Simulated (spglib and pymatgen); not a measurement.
Space group I4/mmm (No. 139); a = b = 5.195 Å, c = 6.617 Å, α = β = γ = 90.00°

```csv
atom,site,symmetry,x,y,z
Na,4d,-4m2,0.0000,0.5000,0.2500
H,8h,m.2m,0.2239,0.2239,0.0000
Pt,2a,4/mmm,0.0000,0.0000,0.0000
```

Q: Do the factor-group analysis of the Γ-point phonons.

A: Point group 4/mmm, 7 atoms in the primitive cell, 21 modes. Γ = A1g + A2g + 2B1g + B2g + 2Eg + 3A2u + B1u + 4Eu. Acoustic: A2u + Eu. IR active: 2A2u + 3Eu. Raman active: A1g + 2B1g + B2g + 2Eg. Silent: A2g + B1u. (Labels as in phonopy's character tables, standard setting.)

Coordinates from mp-697096 of the Materials Project (computed, not measured). Worked out with spglib and pymatgen to 0.01 Å.
